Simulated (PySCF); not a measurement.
System: C3H7Se (charge 0, doublet). It need not be the lowest isomer of its formula. SMILES: C(C)[Se][CH2]
Structure (B3LYP-D3(BJ)/def2-TZVP (unnamed code) minimum search):
```
C
H 1 1.0895
H 1 1.0896 2 107.97
C 1 1.5191 2 112.07 3 123.58
H 4 1.0901 1 111.13 2 60.91
H 4 1.0904 5 107.90 1 -122.07
H 4 1.0935 5 108.11 6 -116.89
Se 1 1.9730 2 106.52 3 -111.73
C 8 1.8531 1 98.54 2 -54.14
H 9 1.0786 8 117.53 1 -176.19
H 9 1.0797 10 120.51 8 165.02
```
Charge 0, spin multiplicity 2.

Dispersion corrections to the total energy (kcal/mol) from the dftd3 and dftd4 libraries through PySCF: D3(BJ) without and D4 with the three-body term, each with the damping fitted for the functional named.

| functional | D3(BJ) | D4 |
|---|---|---|
| HSE06 | ___ | -3.94 |
| CAM-B3LYP | ___ | -4.28 |
| BHLYP | -7.55 | -6.09 |
| revPBE | ___ | -15.99 |
| r2SCAN | -1.50 | -1.23 |
| TPSSh | -6.30 | -6.18 |
| HF | -41.69 | -18.26 |

Question: Complete the blanks.

Answer: 
- HSE06, D3(BJ): -3.60
- CAM-B3LYP, D3(BJ): -4.30
- revPBE, D3(BJ): -13.67
